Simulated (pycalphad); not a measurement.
All values are pycalphad results on the COST 507 light-alloy database (1999) (1 atm), not direct measurements. The database dates from 1999; later assessments differ in places, in temperatures and in the compounds included.

Molar enthalpy of Mg-7.77Zn (at.%) in equilibrium (SER reference):

```csv
T (K),H (kJ/mol),phases
1050,29.05,LIQUID
1000,27.30,LIQUID
950,25.53,LIQUID
900,23.76,LIQUID
875,22.88,LIQUID
850,21.09,LIQUID + HCP_A3
800,16.53,LIQUID + HCP_A3
750,13.77,HCP_A3 + LIQUID
700,11.63,HCP_A3 + LIQUID
650,9.79,HCP_A3 + LIQUID
600,7.04,HCP_A3 + MG7ZN3
575,6.25,HCP_A3 + MGZN
550,5.50,HCP_A3 + MGZN
500,4.05,HCP_A3 + MGZN
450,2.64,HCP_A3 + MGZN
400,1.26,HCP_A3 + MGZN
350,-0.07,HCP_A3 + MGZN
```

Cooling from 875 K to 600 K, across the freezing range, releases 15.8 kJ/mol, or 576 J/g. The slope is 35 J/(mol K) in the liquid and 32 J/(mol K) just below the solidus, where it includes any heat of precipitation. Liquidus 858 K, solidus 614 K. Changes were sought between steps of 25 K, so a narrower field can be missed.

Database names, with the compositions (at.%) that they take in these runs: MG7ZN3: Mg 72 Zn 28; MGZN: Zn 52 Mg 48. HCP_A3 is hcp.
